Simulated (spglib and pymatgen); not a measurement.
Space group I4/mmm (No. 139); a = b = 4.0306 Å, c = 15.3883 Å, α = β = γ = 90.00°

```tsv
atom	site	symmetry	x	y	z
Tb	4e	4mm	0.0000	0.0000	0.3253
Ti	4c	mmm.	0.0000	0.5000	0.0000
Ge	4e	4mm	0.0000	0.0000	0.1228
```

Task: Decompose the zone-centre vibrations into irreducible representations and say which are IR or Raman active.

Result: Point group 4/mmm, 6 atoms in the primitive cell, 18 modes. Γ = 2A1g + 2Eg + 3A2u + B2u + 4Eu. Acoustic: A2u + Eu. IR active: 2A2u + 3Eu. Raman active: 2A1g + 2Eg. Silent: B2u. (Labels as in phonopy's character tables, standard setting.)

Task: Which tensor components does the point group allow?

Result: 
- Point group: 4/mmm
- Centre of inversion: yes
- Chiral (Sohncke) group: no
- Spontaneous polarisation: forbidden
- Dielectric tensor: 2 independent; non-zero ε11, ε22, ε33
- Piezoelectric tensor: all zero
- Elastic tensor: 6 independent; non-zero C11, C12, C13, C22, C23, C33, C44, C55, C66

(Cartesian frame: a along x, b in the xy plane; Voigt indices.)

The structure is the DFT-relaxed one (GGA, GGA+U or r2SCAN) of Materials Project entry mp-10078. By spglib and pymatgen, symprec 0.01 Å.
